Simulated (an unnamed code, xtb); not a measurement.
Zero-point energy: GFN2-xTB against PBE0 for 22 period-3 main-group species (kcal/mol; each level at its own relaxed geometries; xtb for GFN2-xTB; the unnamed code for the rest; where no basis is named, def2-TZVP; DFT functionals carry a dispersion term only where D3 is named).

```tsv
species	quantity	GFN2-xTB	PBE	PBE0	GFN2-xTB − PBE0
[AlH2(NMe3)]+, singlet	harmonic zero-point energy	81.89	83.16	85.84	-3.95
[C3H11OSi]+ (SMILES C[Si](C)(C)[OH2+]), singlet	harmonic zero-point energy	82.84	83.04	85.44	-2.60
CH12Si4 (SMILES C[Si]([SiH3])([SiH3])[SiH3]), singlet	harmonic zero-point energy	67.92	68.28	70.40	-2.48
CH8OSi2 (SMILES OC[SiH2][SiH3]), singlet	harmonic zero-point energy	50.31	50.62	52.38	-2.06
CH7FSi2 (SMILES FC[SiH2][SiH3]), singlet	harmonic zero-point energy	42.99	43.28	44.77	-1.78
C2H10OSi2 (SMILES C[SiH2]C[SiH2]O), singlet	harmonic zero-point energy	68.67	68.31	70.40	-1.73
AlCl(CH3)2, singlet	harmonic zero-point energy	43.75	44.20	45.42	-1.66
C2H7FSi (SMILES FCC[SiH3]), singlet	harmonic zero-point energy	50.54	50.47	52.15	-1.61
C2H6F2Si (SMILES C[SiH2]C(F)F), singlet	harmonic zero-point energy	46.11	46.06	47.69	-1.58
C2H9NSi (SMILES C[C@H](N)[SiH3]), singlet	harmonic zero-point energy	65.72	65.16	67.30	-1.57
C2H6Cl2Si (SMILES ClCC[SiH2]Cl), singlet	harmonic zero-point energy	46.05	46.10	47.63	-1.57
CH7NSi (SMILES NC[SiH3]), singlet	harmonic zero-point energy	48.10	48.06	49.67	-1.57
C3H12Si2 (SMILES CC(C)([SiH3])[SiH3]), singlet	harmonic zero-point energy	81.65	80.67	83.19	-1.53
CH6Cl2Si2 (SMILES [SiH3]C[SiH](Cl)Cl), singlet	harmonic zero-point energy	38.95	39.25	40.48	-1.53
H4O2Si3, bonds 4 H–Si, 4 O–Si, 1 Si–Si (C2v), singlet	harmonic zero-point energy	26.39	26.81	27.89	-1.50
BH3(SMe2), singlet	harmonic zero-point energy	66.03	65.30	67.29	-1.26
C2H8F2Si2 (SMILES C[Si](C)(F)[SiH2]F), singlet	harmonic zero-point energy	59.75	59.05	60.87	-1.13
SiF3(CH3), singlet	harmonic zero-point energy	28.17	28.15	29.04	-0.87
CH4Cl2Si (SMILES C[SiH](Cl)Cl), singlet	harmonic zero-point energy	30.00	29.89	30.80	-0.80
C2H8OSi, C[SiH](C)O (Cs), singlet	harmonic zero-point energy	59.62	58.51	60.25	-0.63
C5H10Si (SMILES C#C[Si](C)(C)C), singlet	harmonic zero-point energy	81.05	79.18	81.54	-0.49
C4H12Si (SMILES CC[SiH](C)C), singlet	harmonic zero-point energy	92.11	89.97	92.58	-0.47
```

Over these rows GFN2-xTB lies above PBE0 in 0 and below it in 22. Mean signed difference -1.56 kcal/mol (median -1.57), mean absolute 1.56 kcal/mol. Range: -3.95 ([AlH2(NMe3)]+, singlet) to -0.47 (C4H12Si (SMILES CC[SiH](C)C), singlet); the mean absolute value is 2.7 % of the mean PBE0 value.

PBE0 is itself an approximate functional, so these are differences between two approximations. How the rows were picked: each rests on the lowest structure that PBE0 found for a species, here main-group singlets alone, and only if it has the bonds drawn (isomer and cluster sets apart). 278 such values of this class stand on points that pass the checks (modes over 15 cm⁻¹, clear bonding, no singlet with degenerate open orbitals and, where defined, T1 under 0.022 for singlets or 0.03 for open shells and <S²> within 0.1 of the pure value); species with a large T1 in CCSD(T) are not taken. For 147 of them GFN2-xTB reaches like points (same bonds, angles within 12°, torsions within 30°, angle sums at three-coordinate atoms within 8°) that pass too; the other 131 are left out, so the spread may be understated. These 22, one a species, are a random draw from those not tabulated elsewhere. Differences are taken before rounding.
